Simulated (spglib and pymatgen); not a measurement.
## Cs$_{2}$NaErF$_{6}$: one structure

The cell below is in an arbitrary setting: basis, origin, orientation and order of atoms are not standard.

```cif
data_Cs2ErF6Na
_chemical_formula_sum 'Cs2 Er1 F6 Na1'
_space_group_name_H-M_alt 'P 1'
_space_group_IT_number 1
_cell_length_a 9.16015
_cell_length_b 6.47720
_cell_length_c 6.47721
_cell_angle_alpha 120.000
_cell_angle_beta 45.000
_cell_angle_gamma 135.000
loop_
_space_group_symop_operation_xyz
  'x, y, z'
loop_
_atom_site_label
_atom_site_type_symbol
_atom_site_fract_x
_atom_site_fract_y
_atom_site_fract_z
_atom_site_occupancy
Cs1 Cs 0.09737 0.09800 0.05719 1
Cs2 Cs 0.59737 0.09800 0.05719 1
Er1 Er 0.34737 0.59800 0.55719 1
F1 F 0.11012 0.59800 0.03169 1
F2 F 0.58462 0.59800 0.55719 1
F3 F 0.58462 0.59800 0.08269 1
F4 F 0.58462 0.07250 0.55719 1
F5 F 0.11012 0.12350 0.55719 1
F6 F 0.11012 0.59800 0.55719 1
Na1 Na 0.84737 0.59800 0.55719 1
```

**Question.** Reduce this cell to its standard setting and name the space group.

**Answer.** Cubic, point group m-3m, Pearson symbol cF40; the primitive cell holds 10 atoms. Sites, in one of the equivalent choices of origin:

Space group Fm-3m (No. 225); a = b = c = 9.1601 Å, α = β = γ = 90.00°

```json
[
 {"atom": "Cs", "site": "8c", "symmetry": "-43m", "x": "0.2500", "y": "0.2500", "z": "0.2500"},
 {"atom": "Na", "site": "4a", "symmetry": "m-3m", "x": "0.0000", "y": "0.0000", "z": "0.0000"},
 {"atom": "Er", "site": "4b", "symmetry": "m-3m", "x": "0.5000", "y": "0.5000", "z": "0.5000"},
 {"atom": "F", "site": "24e", "symmetry": "4m.m", "x": "0.0000", "y": "0.0000", "z": "0.2628"}
]
```

The structure is the DFT-relaxed one (GGA, GGA+U or r2SCAN) of Materials Project entry mp-13816. By spglib and pymatgen, symprec 0.01 Å.
